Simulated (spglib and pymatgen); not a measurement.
Space group Pnma (No. 62); a = 8.3407 Å, b = 5.3411 Å, c = 6.8657 Å, α = 90.00°, β = 90.00°, γ = 90.00°

```
atom  site  symmetry       x       y       z
----  ----  --------  ------  ------  ------
Eu      4c       .m.  0.1840  0.2500  0.1566
S       4c       .m.  0.0630  0.2500  0.6844
O       8d         1  0.0784  0.0249  0.8107
O       4c       .m.  0.0940  0.7500  0.4092
O       4c       .m.  0.1953  0.2500  0.5421
```

Describe the stacking of atomic layers parallel to (011) and the surface mesh of an ideal cut.

Surface mesh 8.341 Å × 8.699 Å, angle 90.0°, area 72.55 Å². The stacking repeats (up to a lateral shift) every 4.216 Å. Layers (atoms within 0.1 Å grouped), per mesh:

```
layer  height (Å)  atoms  gap to next (Å)
-----  ----------  -----  ---------------
1            0.00    Eu2             0.51
2            0.51     O2             0.33
3            0.84     O2             0.19
4            1.03     O4             0.41
5            1.44     S2             0.55
6            1.99     S2             0.41
7            2.40     O4             0.19
8            2.59     O2             0.33
9            2.92     O2             0.51
10           3.43    Eu2             0.79
```

Coordinates from mp-616175 of the Materials Project (computed, not measured). Analysis: spglib and pymatgen, 0.01 Å.
